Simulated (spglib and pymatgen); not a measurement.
LiZr2(AsO4)3 in R-3c

```cif
data_As18Li6O72Zr12
_chemical_formula_sum 'Li6 Zr12 As18 O72'
_space_group_name_H-M_alt 'R-3c :H'
_space_group_IT_number 167
_space_group_name_Hall '-R 3 2"c'
_cell_length_a 9.33440
_cell_length_b 9.33440
_cell_length_c 22.59542
_cell_angle_alpha 90.000
_cell_angle_beta 90.000
_cell_angle_gamma 120.000
loop_
_atom_site_label
_atom_site_type_symbol
_atom_site_symmetry_multiplicity
_atom_site_Wyckoff_symbol
_atom_site_fract_x
_atom_site_fract_y
_atom_site_fract_z
_atom_site_occupancy
Li1 Li 6 b 0.00000 0.00000 0.00000 1
Zr1 Zr 12 c 0.00000 0.00000 0.14039 1
As1 As 18 e 0.29326 0.29326 0.25000 1
O1 O 36 f 0.18886 0.18557 0.18839 1
O2 O 36 f 0.18240 0.02299 0.07725 1
```

Problem. Do the factor-group analysis of the Γ-point phonons.

Solution. Point group -3m, 36 atoms in the primitive cell, 108 modes. Γ = 8A1g + 9A2g + 17Eg + 9A1u + 10A2u + 19Eu. Acoustic: A2u + Eu. IR active: 9A2u + 18Eu. Raman active: 8A1g + 17Eg. Silent: 9A2g + 9A1u. (Labels as in phonopy's character tables, standard setting.)

The structure is the DFT-relaxed one (GGA, GGA+U or r2SCAN) of Materials Project entry mp-1195770. Analysis: spglib and pymatgen, 0.01 Å.
